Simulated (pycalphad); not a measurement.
Source of the numbers: pycalphad with the COST 507 light-alloy database (1999); pressure 1 atm. These are 1990s assessments: newer ones move some temperatures and phases. Diffusion is slow at the low end, where real alloys seldom reach equilibrium.

Molar enthalpy of Ce-7.292Al (wt.%) in equilibrium (SER reference):

```
T (K)  H (kJ/mol)               phases
-----  ----------  -------------------
1200         9.12               LIQUID
1160         7.57               LIQUID
1120         6.02               LIQUID
1080         4.46               LIQUID
1040         2.89               LIQUID
1000         1.31               LIQUID
960         -0.28               LIQUID
920         -8.66  AL_CEND3H + AL_CEND
880        -10.06  AL_CEND3H + AL_CEND
840        -11.44  AL_CEND3H + AL_CEND
800        -12.79  AL_CEND3H + AL_CEND
760        -14.11  AL_CEND3H + AL_CEND
720        -15.40  AL_CEND3H + AL_CEND
680        -16.67  AL_CEND3H + AL_CEND
640        -17.92  AL_CEND3H + AL_CEND
600        -19.15  AL_CEND3H + AL_CEND
560        -20.35  AL_CEND3H + AL_CEND
520        -22.36  AL_CEND3L + AL_CEND
480        -23.52  AL_CEND3L + AL_CEND
440        -24.66  AL_CEND3L + AL_CEND
400        -25.77  AL_CEND3L + AL_CEND
```

Cooling from 960 K to 920 K, across the freezing range, releases 8.4 kJ/mol, or 78.1 J/g. The slope is 40 J/(mol K) in the liquid and 35 J/(mol K) just below the solidus, where it includes any heat of precipitation. Liquidus 942 K, solidus 941 K. Changes were sought between steps of 40 K, so a narrower field can be missed.

Database names, with the compositions (at.%) that they take in these runs: AL_CEND3H: Ce 75 Al 25; AL_CEND: Ce 50 Al 50; AL_CEND3L: Ce 75 Al 25.
